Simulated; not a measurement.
# Variants of one calculation on a sheet of TiTe₂ (3 atoms in the cell)

```xyz
3
Lattice="3.8996 0.0000 0.0000 -1.9498 3.3772 0.0000 0.0000 0.0000 17.1706" Properties=species:S:1:pos:R:3 pbc="T T T"
Ti     0.0000     0.0000     8.5853
Te     0.0000     2.2515    10.1706
Te     1.9498     1.1257     7.0000
```

Base run A: PBEsol, default PAW files made with PBE, self-consistent single point.

Its settings: kpoints.mp_grid.grid = 7 7 1; hamiltonian.xc = pbesol; hamiltonian.pseudopotentials = {kind: paw} (the program's default PAW files); scf.occupations.method = methfessel_paxton; scf.occupations.width = 0.272 eV.

The starting cell was generated: these elements placed on a structure prototype, without a prior relaxation; it need not be a known phase or ordering of this composition. Spin-orbit coupling is off. Spin polarisation is off, so a magnetic state, if there is one, cannot be reached.

ΔF is the free energy per atom less that of run A. A dash stands where there is no value to compare (another energy zero or no entropy term, no result, no spin, no clean gap, or a mesh too coarse for one). Absolute energies have different zeros for different potentials, functionals, Hubbard and dispersion terms and are not compared across them.

Run A gave: largest force (eV/Å) 0.437; k-points 8; valence electrons 44.

Runs:
- B: scf.occupations.width: 0.272 eV → 0.025 eV
- C: crystal.symmetry.detect: default → false
- D: vacuum of 4 angstrom (first run: 14 Å)
- E: 2 x 1 x 1 supercell, mesh divided and rounded up; kpoints.mp_grid.grid: 7 7 1 → 4 7 1
- F: kpoints.mp_grid.grid: 7 7 1 → 3 3 1
- G: kpoints.mp_grid.grid: 7 7 1 → 6 6 1; scf.occupations.width: 0.272 eV → 0.03 eV
- H: hamiltonian.xc: pbesol → lda; magnetization.noncollinear: default → true; magnetization.spin_orbit: default → true [LDA (PW92) with spin-orbit coupling]
- I: scf.mixing.algorithm: default (the program chose MSR1) → msr1
- J: scf.mixing.preconditioner: default (the program chose LDOS) → kerker; scf.mixing.q_tf: default → 0.2

Question: What does run D change against A?

Answer: The free energy drops by 21.7 meV/atom and the largest force goes from 0.437 to 0.482 eV/Å.

Question: What does run G change against A?

Answer: The free energy goes up by 2.1 meV/atom and the largest force goes from 0.437 to 0.448 eV/Å.

Question: What does run H change against A?

Answer: The largest force goes from 0.437 to 0.178 eV/Å.

```csv
run,ΔF (meV/atom),largest force (eV/Å),k-points,valence electrons
A,0.00,0.437,8,44
B,0.39,0.433,8,44
C,0.00,0.437,25,44
D,-21.7,0.482,8,44
E,-0.18,0.440,15,88
F,55.9,0.480,3,44
G,2.1,0.448,7,44
H,–,0.178,8,44
I,0.00,0.437,8,44
J,0.00,0.437,8,44
```

Keys are those of the program.
